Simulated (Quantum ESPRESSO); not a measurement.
## Electric field gradients in BaS (changed cell)

```
CELL_PARAMETERS angstrom
      0.00000     3.19342     3.29019
      3.19342     0.00000     3.29019
      3.19342     3.19342     0.00000
ATOMIC_POSITIONS crystal
  Ba 0.00000 0.00000 0.00000
  S  0.50000 0.50000 0.50000
```
The cell was made here from a computed Materials Project entry: strained by +2 % along the cube axis and by -1 % across it, atoms relaxed (PBE without dispersion, pw.x of a modified build of Quantum ESPRESSO, symmetry kept). The parent is BaS in Fm-3m; whether this form has been observed was not checked. Stability against distortions was not tested.

Computed: field gradients by a PBE PAW density (pw.x of Quantum ESPRESSO, JTH datasets) with the all-electron reconstruction of Petrilli and co-workers, 20 Ha, k-mesh 6×6×6 through Γ.

```
site         site symmetry  Vzz (10²¹ V/m²)   η_Q   ∣C_Q∣ (MHz)
-----------  -------------  ---------------  ----  ------------
Ba (atom 1)          4/mmm             3.67  0.00  21.8 (¹³⁷Ba)
S (atom 2)           4/mmm             0.99  0.00    1.62 (³³S)
```

Quadrupole moments taken as inputs (sizes, barn, from the tables of PySCF and pymatgen): ¹³⁷Ba 0.245, ³³S 0.0678.

Convention: |Vzz| is the largest principal value, η_Q = (Vxx − Vyy)/Vzz, |C_Q| = |eQVzz/h|. Cores are frozen. Against all-electron runs on small test molecules, this scheme's |Vzz| missed by −3 % on S. Ba had no test against all-electron runs. Spin–orbit coupling is left out, a limit on Ba.
